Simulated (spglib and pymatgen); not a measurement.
ZrSnTe in P4/nmm

Space group P4/nmm, origin choice 1 (No. 129); a = b = 4.097 Å, c = 8.786 Å, α = β = γ = 90.00°

```tsv
atom	site	symmetry	x	y	z
Zr	2c	4mm	0.5000	0.0000	0.2636
Sn	2a	-4m2	0.0000	0.0000	0.0000
Te	2c	4mm	0.0000	0.5000	0.3806
```

Task: Generate every atomic position in the conventional cell.

Result: 6 atoms, in fractional coordinates:

```
atom       x       y       z
----  ------  ------  ------
Zr    0.0000  0.5000  0.7364
Zr    0.5000  0.0000  0.2636
Sn    0.0000  0.0000  0.0000
Sn    0.5000  0.5000  0.0000
Te    0.0000  0.5000  0.3806
Te    0.5000  0.0000  0.6194
```

Coordinates from mp-9289 of the Materials Project (computed, not measured). (spglib and pymatgen; tolerance 0.01 Å.)
